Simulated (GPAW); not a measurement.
# How 11 slabs and layers screen a field along the normal

A field along the normal induces a dipole p = αE. Dividing α by ε0 and the area gives a length. How does it compare with the thickness of the slab?

How it was computed: GPAW 26.7.0, plane waves, PAW setups, PBE, a dipole layer in the vacuum; atoms fixed at places relaxed without an applied field with GPAW; α from a line through fields up to ±0.2 V/Å.

The runs side by side:

| slab | outer nuclei apart (Å) | α/(ε0 A) (Å) | difference (Å) | gap on the mesh |
| --- | --- | --- | --- | --- |
| 1T-IrSeTe monolayer | 2.71 | 5.18 | +2.47 | no |
| 1T-VSSe monolayer | 3.04 | 5.18 | +2.14 | no |
| Al2SeTe monolayer | 5.03 | 7.08 | +2.05 | yes |
| Y2COS MXene monolayer | 5.51 | 6.92 | +1.41 | no |
| NbSi2N4 monolayer | 7.08 | 8.03 | +0.94 | no |
| Mg/Mo(100) | 8.05 | 12.09 | +4.03 | no |
| Cl/Au(100) | 8.46 | 10.81 | +2.35 | no |
| C/Ag(111) | 8.64 | 11.26 | +2.63 | no |
| CO/Ag(111) | 10.45 | 12.47 | +2.02 | no |
| Nb(100) | 11.37 | 16.00 | +4.62 | no |
| Ag(100) | 14.59 | 17.75 | +3.15 | no |

**Answer.** The polarisable thickness runs from 5.18 to 17.75 Å. In the 10 slabs without a gap it exceeds the distance between the outer nuclei by 0.94 to 4.62 Å; for a full screen half of that is the mean height of the two image planes over the outer atoms. By hand for Ag(100): a field of 0.1 V/Å induces ε0 × 0.1 V/Å × 17.75 Å = 9.81×10⁻³ e Å per Å² of area, and a potential step of 1.77 V.

**Limits.** This is the electronic response alone; ions that move would add to it in polar layers. A slab counts as gapped where its nearest levels on the mesh lie over 0.4 eV apart, which misjudges narrow gaps and semimetals. Only 2 of the runs were spin-polarised; the others may miss a magnetic state. Spin-polarised runs started from parallel moments; another order may lie lower. Layers with unlike faces were relaxed with their cell in a fully periodic cell without the dipole layer, so their atoms felt a small spurious field. A layer with an odd electron count is metallic without spin polarisation whatever its true state.

Wall times in the study that this comes from, which may hold more runs than are used here (GPAW), on shared hosts:

| run | level | formula | atoms | k-mesh | cutoff | hardware | runs | wall time |
| --- | --- | --- | --- | --- | --- | --- | --- | --- |
| relaxation | PBE | TeIrSe | 3 | 9×9 | 600 eV | 1 thread of Intel Xeon Platinum 8488C (Sapphire Rapids) | 1 | 5.3 min |
| whole script | PBE | TeIrSe | 3 | 9×9 | 400 eV | 1 thread of Intel Xeon Platinum 8488C (Sapphire Rapids) | 8 | 20 to 64 s each |
| relaxation | PBE, spin-polarised | VSeS | 3 | 12×12 | 600 eV | 1 thread of Intel Xeon 6975P-C (Granite Rapids) | 1 | 11 min |
| whole script | PBE, spin-polarised | VSeS | 3 | 12×12 | 400 eV | 1 thread of Intel Xeon 6975P-C (Granite Rapids) | 8 | 53 s to 3.6 min each |
| relaxation | PBE | Al2TeSe; Y2CSO; Au4Cl | 4 to 5 | 9×9 to 11×11 | 400 eV to 600 eV | 1 thread of Arm Neoverse V1 | 3 | 8.8 to 23 min each |
| whole script | PBE | Al2TeSe; Y2CSO; Au4Cl | 4 to 5 | 9×9 to 11×11 | 400 eV to 500 eV | 1 thread of Arm Neoverse V1 | 24 | 24 s to 4.9 min each |
| relaxation | PBE, spin-polarised | NbSi2N4 | 7 | 12×12 | 600 eV | 1 thread of Intel Xeon Platinum 8375C at 2.90GHz (Ice Lake) | 1 | 24 min |
| whole script | PBE, spin-polarised | NbSi2N4 | 7 | 12×12 | 500 eV | 1 thread of Intel Xeon Platinum 8375C at 2.90GHz (Ice Lake) | 8 | 89 s to 5.2 min each |
| relaxation | PBE | MgMo5; Ag | 6 to 8 | 10×10 to 11×11 | 400 eV | 1 thread of Arm Neoverse V2 | 2 | 30 to 74 min each |
| whole script | PBE | MgMo5; Ag | 6 to 8 | 10×10 to 11×11 | 400 eV | 1 thread of Arm Neoverse V2 | 16 | 3.6 to 33 min each |
| relaxation | PBE | Ag4C; Ag4CO | 5 to 6 | 12×12 | 500 eV | 1 thread of Arm Neoverse N1 | 2 | 69 min to 3.8 h each |
| whole script | PBE | Ag4C; Ag4CO | 5 to 6 | 12×12 | 500 eV | 1 thread of Arm Neoverse N1 | 14 | 6.2 to 20 min each |
| relaxation | PBE | Nb | 8 | 10×10 | 400 eV | 1 thread of Intel Xeon 6975P-C (Granite Rapids) | 1 | 25 min |
| whole script | PBE | Nb | 8 | 10×10 | 400 eV | 1 thread of Intel Xeon 6975P-C (Granite Rapids) | 8 | 3.2 to 8.3 min each |
